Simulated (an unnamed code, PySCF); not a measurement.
System: isopropyl alcohol, C3H8O (charge 0, singlet). 
Structure (B3LYP-D3(BJ)/def2-TZVP (unnamed code) minimum search):
SMILES: CC(C)O
```xyz
12

O      0.0347     1.3712    -0.1556
C     -0.0020     0.0373     0.3642
H      0.8765     1.7719     0.0865
H      0.0091     0.0792     1.4623
C     -1.3197    -0.5631    -0.0881
C      1.1999    -0.7688    -0.1098
H     -1.3550    -0.6146    -1.1781
H      1.2108    -0.8247    -1.2002
H     -2.1540     0.0500     0.2534
H      2.1353    -0.3089     0.2197
H     -1.4404    -1.5708     0.3127
H      1.1710    -1.7843     0.2909
```
Charge 0, spin multiplicity 1.


Wanted: enthalpy of formation at 298 K (from the atomisation energy, B3LYP-D3(BJ)/def2-TZVP harmonic zero-point and thermal terms from PySCF, and the atoms' enthalpies of formation in the G2/97 table; no spin-orbit terms, and no core term in the frozen-core levels), in kcal/mol. Correlated levels leave the core frozen unless marked. UHF or UKS for open shells. Spin-orbit coupling is left out. No relativistic terms. The coupled-cluster limit lacks core correlation, which all-electron functionals hold. CBS(X,Y): correlation extrapolated as X^-3; Hartree-Fock from the larger set. The bracket is a focal-point correction in the basis named.

Measured: -65.2 kcal/mol (Active Thermochemical Tables 1.112 (ions: stationary electron), as tabulated in the package chemicals); it holds spin-orbit and relativistic effects, and any other conformers, which these rows lack, and core correlation, which the frozen-core levels lack.

```json
[
 {"level": "HF/def2-TZVPD", "program": "PySCF", "enthalpy of formation at 298 K (kcal/mol)": "223.2", "error against measurement": "288.4"},
 {"level": "RI-HF/cc-pVQZ", "program": "unnamed code", "enthalpy of formation at 298 K (kcal/mol)": "220.4", "error against measurement": "285.6"},
 {"level": "revPBE-D3(BJ)/def2-TZVPD", "program": "unnamed code + dftd3", "enthalpy of formation at 298 K (kcal/mol)": "-54.0", "error against measurement": "11.2"},
 {"level": "r2SCANh/def2-TZVPD", "program": "unnamed code", "enthalpy of formation at 298 K (kcal/mol)": "-57.1", "error against measurement": "8.1"},
 {"level": "HSE06/def2-TZVPD", "program": "unnamed code", "enthalpy of formation at 298 K (kcal/mol)": "-63.4", "error against measurement": "1.8"},
 {"level": "CAM-B3LYP/def2-TZVPD", "program": "unnamed code", "enthalpy of formation at 298 K (kcal/mol)": "-64.5", "error against measurement": "0.7"},
 {"level": "LC-wPBE-D4/def2-TZVPD", "program": "unnamed code + dftd4", "enthalpy of formation at 298 K (kcal/mol)": "-64.8", "error against measurement": "0.4"},
 {"level": "B2PLYP/def2-TZVPD", "program": "unnamed code", "enthalpy of formation at 298 K (kcal/mol)": "-48.9", "error against measurement": "16.3"},
 {"level": "CCSD/cc-pVTZ", "program": "unnamed code", "enthalpy of formation at 298 K (kcal/mol)": "-26.3", "error against measurement": "38.9"},
 {"level": "RI-MP2/CBS(cc-pVTZ,cc-pVQZ)+[CCSD(T)-MP2]/cc-pVTZ", "program": "unnamed code", "enthalpy of formation at 298 K (kcal/mol)": "-65.5", "error against measurement": "-0.3"}
]
```
